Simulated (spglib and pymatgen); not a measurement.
An unreduced description of a crystal follows.

```
CELL_PARAMETERS angstrom
      2.64892    -8.95829     3.49807
     -2.90173    -5.08431     3.39955
      1.09895     4.19691    -8.34098
ATOMIC_POSITIONS crystal
  Ca 0.85146 0.80854 0.34772
  Ca 0.25458 0.50230 0.84772
  Fe 0.46118 0.58911 0.34772
  Fe 0.64487 0.72173 0.84772
  O  0.16301 0.98971 0.42252
  O  0.76358 0.12662 0.25163
  O  0.67250 0.47073 0.92252
  O  0.88570 0.69010 0.59916
  O  0.34246 0.18422 0.94381
  O  0.43355 0.84012 0.27293
  O  0.52517 0.31880 0.44381
  O  0.91894 0.12362 0.09916
  O  0.22035 0.62075 0.59629
  O  0.94304 0.32114 0.77293
  O  0.18711 0.18723 0.09629
  O  0.58087 0.99204 0.75163
  Si 0.35738 0.23401 0.36082
  Si 0.93318 0.20782 0.33463
  Si 0.74867 0.07684 0.83463
  Si 0.17287 0.10303 0.86082
```

Problem. Determine the space group and list the independent atoms.

Solution. Monoclinic, point group 2/m, Pearson symbol mS40; the primitive cell holds 20 atoms. Sites, in one of the equivalent choices of origin:

Space group C2/c (No. 15); a = 9.9752 Å, b = 9.1545 Å, c = 5.3343 Å, α = 90.00°, β = 105.38°, γ = 90.00°

| atom | site | symmetry | x | y | z |
|---|---|---|---|---|---|
| Ca | 4e | 2 | 0.0000 | 0.7016 | 0.2500 |
| Fe | 4e | 2 | 0.0000 | 0.0918 | 0.2500 |
| Si | 8f | 1 | 0.2121 | 0.4077 | 0.2631 |
| O | 8f | 1 | 0.1192 | 0.0914 | 0.6539 |
| O | 8f | 1 | 0.1353 | 0.2547 | 0.1752 |
| O | 8f | 1 | 0.3493 | 0.0166 | 0.5014 |

Structure: Materials Project mp-18890, relaxed with DFT. Analysis: spglib and pymatgen, 0.01 Å.
